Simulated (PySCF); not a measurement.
HfOCl2, SMILES [O]=[Hf]([Cl])[Cl], multiplicity 1.

Geometry: B3LYP-D3(BJ)/def2-SVP. The spin state was assumed, not searched. The def2 effective core potentials stand for the cores of Hf; spin–orbit coupling is left out.

Calculation: TDDFT-PBE/def2-SVPD (PySCF).

Vertical excitations. Isolated molecule, no solvent. State labels are in the subgroup Cs.

| state | symmetry | energy (eV) | λ (nm) | f | main pairs |
|---|---|---|---|---|---|
| S1 | A" | 3.07 | 403 | 0.000 | HOMO→LUMO 100 % |
| S2 | A' | 3.19 | 388 | 0.001 | HOMO−1→LUMO 100 % |
| S3 | A' | 3.75 | 331 | 0.006 | HOMO−2→LUMO 98 % |
| S4 | A" | 3.83 | 324 | 0.007 | HOMO−3→LUMO 100 % |
| S5 | A' | 4.18 | 297 | 0.012 | HOMO−4→LUMO 98 % |
| S6 | A" | 4.24 | 293 | 0.008 | HOMO−5→LUMO 99 % |
| S7 | A' | 4.33 | 286 | 0.000 | HOMO−6→LUMO 95 % |
| S8 | A' | 4.40 | 282 | 0.005 | HOMO→LUMO+1 94 % |
| S9 | A" | 4.48 | 277 | 0.003 | HOMO−1→LUMO+1 99 % |
| S10 | A" | 4.89 | 253 | 0.007 | HOMO−7→LUMO 85 %, HOMO−2→LUMO+1 15 % |
| T1 | A" | 3.03 | 409 | 0 | HOMO→LUMO 100 % |
| T2 | A' | 3.09 | 401 | 0 | HOMO−1→LUMO 99 % |
| T3 | A' | 3.49 | 356 | 0 | HOMO−2→LUMO 98 % |
| T4 | A" | 3.77 | 329 | 0 | HOMO−3→LUMO 100 % |
Triplets are in the Tamm–Dancoff approximation, which puts them higher than full response would, so one can lie above its singlet here.
